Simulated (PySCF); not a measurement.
Gas-phase reaction: 2 vinylsilane = SiH2 + C4H10 (isobutane) + Si

Computed with PySCF and rigid-rotor harmonic-oscillator thermochemistry at 1 bar. † marks an energy on the PBE0/def2-TZVP geometry and frequencies; other levels use their own. MP2 freezes the core. Open shells (unrestricted): Si (multiplicity 3, electronic degeneracy 9); the rest are closed-shell singlets. Spin-orbit splitting is ignored; it lowers the true energy and changes the entropy of Si. B3LYP is the form with VWN-RPA correlation. MP2 isn't extrapolated to the basis-set limit; its ΔH°(298 K) is 350.8 kJ in def2-SVP and 398.4 kJ in def2-TZVPP. The harmonic model lacks anharmonicity and excited electronic states, which grow with temperature; levels with a mode under 35 cm⁻¹ are left out. Internal rotation in vinylsilane, C4H10 (isobutane) is treated as a harmonic vibration of one conformer, which makes the entropy rough.

ΔH° and ΔS° at 298 K: B3LYP/def2-TZVP† 403 kJ, 96 J/K; MP2/def2-SVP† 351 kJ, 96 J/K; MP2/def2-TZVPP† 398 kJ, 96 J/K; PBE/def2-SVP 381 kJ, 94 J/K; PBE0/def2-SVP† 364 kJ, 96 J/K; ωB97X-V/def2-TZVP† 413 kJ, 96 J/K.

### Question
With the heat capacities included, give log10 K (1 bar) at 600, 1000, 1800, 2000, 2500 K from B3LYP/def2-TZVP†, MP2/def2-SVP†, MP2/def2-TZVPP†, PBE/def2-SVP, PBE0/def2-SVP†, ωB97X-V/def2-TZVP†.

### Answer
```tsv
T (K)	B3LYP/def2-TZVP†	MP2/def2-SVP†	MP2/def2-TZVPP†	PBE/def2-SVP	PBE0/def2-SVP†	ωB97X-V/def2-TZVP†
600	-30.2	-25.6	-29.8	-28.4	-26.8	-31.1
1000	-16.4	-13.6	-16.1	-15.4	-14.3	-16.9
1800	-7.4	-5.9	-7.3	-6.9	-6.3	-7.7
2000	-6.3	-4.9	-6.2	-5.9	-5.3	-6.5
2500	-4.3	-3.2	-4.2	-4.0	-3.5	-4.5
```
